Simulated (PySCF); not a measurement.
Gas-phase reaction: 3 SiH₂F₂ + 6 SiHF ⇌ 2 c-Si₃H₆ + 3 SiF₄

Energies from PySCF, thermal terms from the rigid-rotor harmonic-oscillator model, ideal gas at 1 bar. † marks an energy on the PBE0/def2-TZVP geometry and frequencies. CCSD(T) freezes the core. All species are closed-shell singlets. SiHF, c-Si₃H₆: computed as isolated molecules; such fragments, hydroxides, amides, oligomers or adducts are transient or little studied in the gas. CCSD(T) isn't extrapolated to the basis-set limit.

BLYP/def2-TZVP† gives ΔH°(298 K) = -847 kJ.

### Question
What do CCSD(T)/def2-SVP†, PBE0/def2-SVP†, ωB97M-V/def2-TZVP† give?

### Answer
CCSD(T)/def2-SVP†: -972 kJ; PBE0/def2-SVP†: -1131 kJ; ωB97M-V/def2-TZVP†: -988 kJ. For scale, ΔH°(298 K) is -847 kJ at this level, -988 kJ at ωB97M-V/def2-TZVP†, and runs from -1260 to -255 kJ over the 20 levels computed.
